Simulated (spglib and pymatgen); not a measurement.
**YMnO3 structure problem**

```cif
data_Mn4O12Y4
_chemical_formula_sum 'Y4 Mn4 O12'
_space_group_name_H-M_alt 'Pnma'
_space_group_IT_number 62
_space_group_name_Hall '-P 2ac 2n'
_cell_length_a 5.88945
_cell_length_b 7.49551
_cell_length_c 5.33623
_cell_angle_alpha 90.000
_cell_angle_beta 90.000
_cell_angle_gamma 90.000
loop_
_atom_site_label
_atom_site_type_symbol
_atom_site_symmetry_multiplicity
_atom_site_Wyckoff_symbol
_atom_site_fract_x
_atom_site_fract_y
_atom_site_fract_z
_atom_site_occupancy
Y1 Y 4 c 0.08293 0.25000 0.98184 1
Mn1 Mn 4 b 0.00000 0.00000 0.50000 1
O1 O 4 c 0.45837 0.25000 0.11686 1
O2 O 8 d 0.17283 0.55567 0.19992 1
```

Q: List the strongest reflections for Co Kα radiation (λ = 1.79026 Å).

A: Simulated powder pattern, Co Kα, λ = 1.79026 Å (kinematic, ideal powder, no thermal factors, no anomalous dispersion; the 30 strongest lines at most, above 1 %, up to 2θ = 90°):

```
2θ (°)  d (Å)  I/Imax (%)    hkl
------  -----  ----------  -----
27.64   3.748         2.3  (020)
29.66   3.498          28  (111)
35.39   2.945          21  (200)
38.12   2.741          13  (210)
38.42   2.720         100  (121)
39.20   2.668          24  (002)
45.56   2.312         5.9  (112)
48.64   2.174         5.3  (022)
49.85   2.124         3.7  (221)
50.15   2.112          10  (131)
53.84   1.977          18  (202)
55.84   1.912          17  (212)
56.05   1.905          10  (230)
57.07   1.874          16  (040)
58.14   1.842         5.4  (301)
60.04   1.789          19  (311)
65.24   1.660         3.4  (113)
65.56   1.653         4.4  (321)
68.97   1.581         7.7  (240)
70.53   1.550         4.4  (232)
70.54   1.550          25  (123)
71.43   1.533          12  (042)
74.26   1.483         9.9  (331)
76.57   1.445         2.8  (410)
81.56   1.370         3.0  (420)
82.32   1.360         8.2  (242)
84.29   1.334         3.3  (004)
85.90   1.314         2.6  (341)
87.18   1.298         4.7  (313)
89.59   1.270         3.4  (412)
```

Structure: Materials Project mp-20699, relaxed with DFT. Worked out with spglib and pymatgen to 0.01 Å.
